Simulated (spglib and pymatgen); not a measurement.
This cell was written in a non-standard basis with a shifted origin.

```cif
data_S4Se2Ti3
_chemical_formula_sum 'S4 Se2 Ti3'
_space_group_name_H-M_alt 'P 1'
_space_group_IT_number 1
_cell_length_a 3.46492
_cell_length_b 18.60669
_cell_length_c 6.00142
_cell_angle_alpha 99.281
_cell_angle_beta 30.000
_cell_angle_gamma 95.343
loop_
_space_group_symop_operation_xyz
  'x, y, z'
loop_
_atom_site_label
_atom_site_type_symbol
_atom_site_fract_x
_atom_site_fract_y
_atom_site_fract_z
_atom_site_occupancy
S1 S 0.93490 0.47804 0.51602 1
S2 S 0.75900 0.65394 0.02525 1
S3 S 0.60710 0.80584 0.84382 1
S4 S 0.27060 0.14234 0.18032 1
Se1 Se 0.43150 0.98144 0.35275 1
Se2 Se 0.09580 0.31714 0.68845 1
Ti1 Ti 0.00810 0.40484 0.10949 1
Ti2 Ti 0.34410 0.06884 0.77349 1
Ti3 Ti 0.68300 0.72994 0.43459 1
```

Determine the space group and list the independent atoms.

Trigonal, point group 3m, Pearson symbol hP9; the primitive cell holds 9 atoms. Sites, in one of the equivalent choices of origin:

Space group P3m1 (No. 156); a = b = 3.4649 Å, c = 18.2812 Å, α = β = 90.00°, γ = 120.00°

| atom | site | symmetry | x | y | z |
|---|---|---|---|---|---|
| Ti | 1c | 3m. | 0.6667 | 0.3333 | 0.0068 |
| Ti | 1c | 3m. | 0.6667 | 0.3333 | 0.3319 |
| Ti | 1c | 3m. | 0.6667 | 0.3333 | 0.6708 |
| Se | 1b | 3m. | 0.3333 | 0.6667 | 0.5834 |
| Se | 1b | 3m. | 0.3333 | 0.6667 | 0.9191 |
| S | 1a | 3m. | 0.0000 | 0.0000 | 0.0800 |
| S | 1a | 3m. | 0.0000 | 0.0000 | 0.4078 |
| S | 1a | 3m. | 0.0000 | 0.0000 | 0.7443 |
| S | 1b | 3m. | 0.3333 | 0.6667 | 0.2559 |

The structure is the DFT-relaxed one (GGA, GGA+U or r2SCAN) of Materials Project entry mp-1217140. By spglib and pymatgen, symprec 0.01 Å.
